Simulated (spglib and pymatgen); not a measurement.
Dy₆Ni₂Sn in Immm

```cif
data_Dy24Ni8Sn4
_chemical_formula_sum 'Dy24 Ni8 Sn4'
_space_group_name_H-M_alt 'Immm'
_space_group_IT_number 71
_space_group_name_Hall '-I 2 2'
_cell_length_a 9.29798
_cell_length_b 9.66614
_cell_length_c 10.17046
_cell_angle_alpha 90.000
_cell_angle_beta 90.000
_cell_angle_gamma 90.000
loop_
_atom_site_label
_atom_site_type_symbol
_atom_site_symmetry_multiplicity
_atom_site_Wyckoff_symbol
_atom_site_fract_x
_atom_site_fract_y
_atom_site_fract_z
_atom_site_occupancy
Dy1 Dy 8 l 0.00000 0.29639 0.26799 1
Dy2 Dy 8 m 0.19066 0.00000 0.32342 1
Dy3 Dy 8 n 0.20774 0.18383 0.00000 1
Ni1 Ni 4 h 0.00000 0.14603 0.50000 1
Ni2 Ni 4 i 0.00000 0.00000 0.12220 1
Sn1 Sn 2 b 0.50000 0.00000 0.00000 1
Sn2 Sn 2 d 0.00000 0.50000 0.00000 1
```

Q: Decompose the zone-centre vibrations into irreducible representations and say which are IR or Raman active.

A: Point group mmm, 18 atoms in the primitive cell, 54 modes. Γ = 8Ag + 5B1g + 5B2g + 6B3g + 3Au + 9B1u + 9B2u + 9B3u. Acoustic: B1u + B2u + B3u. IR active: 8B1u + 8B2u + 8B3u. Raman active: 8Ag + 5B1g + 5B2g + 6B3g. Silent: 3Au. (Labels as in phonopy's character tables, standard setting.)

Coordinates from mp-1106355 of the Materials Project (computed, not measured). (spglib and pymatgen; tolerance 0.01 Å.)
